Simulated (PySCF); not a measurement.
Gas-phase reaction: (CH3)3N = CH2NH + 2 H + 2 CH2

Method: PySCF energies plus ideal-gas RRHO corrections (1 bar). † marks an energy on the PBE0/def2-TZVP geometry and frequencies; other levels use their own. Open shells (unrestricted): H (multiplicity 2), CH2 (multiplicity 3); the rest are closed-shell singlets. CH2NH: computed as isolated molecules; such fragments, hydroxides, amides, oligomers or adducts are transient or little studied in the gas.

| level | ΔH°(298 K), kJ |
|---|---|
| PBE/def2-SVP | 1347 |
| PBE0/def2-SVP† | 1338 |
| PBE0/def2-TZVP | (withheld) |
| r2SCAN/def2-TZVP† | 1284 |
| ωB97X-V/def2-TZVP† | (withheld) |

Question: Some entries are withheld; supply them.

Answer: 
- PBE0/def2-TZVP, ΔH°(298 K), kJ: 1313
- ωB97X-V/def2-TZVP†, ΔH°(298 K), kJ: 1360
